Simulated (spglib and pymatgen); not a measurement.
Na2V2ZnO7 structure problem

A powder of Na$_{2}$V$_{2}$ZnO$_{7}$ is tetragonal.

Simulated powder pattern, Co Kα, λ = 1.79026 Å (kinematic, ideal powder, no thermal factors, no anomalous dispersion; the 18 strongest lines at most, above 1 %, up to 2θ = 90°):

```
2θ (°)  I/Imax (%)
------  ----------
19.86           78
23.38           14
26.47           36
27.55           48
31.81           29
34.20          100
35.06           18
39.36           43
40.62           15
42.31           11
44.21           12
44.46           32
54.50          9.6
56.89           18
57.63           42
60.87           11
73.53           11
73.58           14
```

Problem. What lattice and cell parameters give these lines?

Solution. Centring P, a = 8.4049 Å, b = 8.4049 Å, c = 5.1920 Å, α = 90.00°, β = 90.00°, γ = 90.00°. Lines: 19.86° (001), 23.38° (101), 26.47° (111), 27.55° (210), 31.81° (201), 34.20° (211), 35.06° (220), 39.36° (310), 40.62° (221), 42.31° (102), 44.21° (112), 44.46° (311), 54.50° (222), 56.89° (420), 57.63° (312), 60.87° (421), 73.53° (223), 73.58° (521). The structure behind the pattern has space group P-42₁m (No. 113); the lines alone need not fix it.

Coordinates from mp-557323 of the Materials Project (computed, not measured). (spglib and pymatgen; tolerance 0.01 Å.)
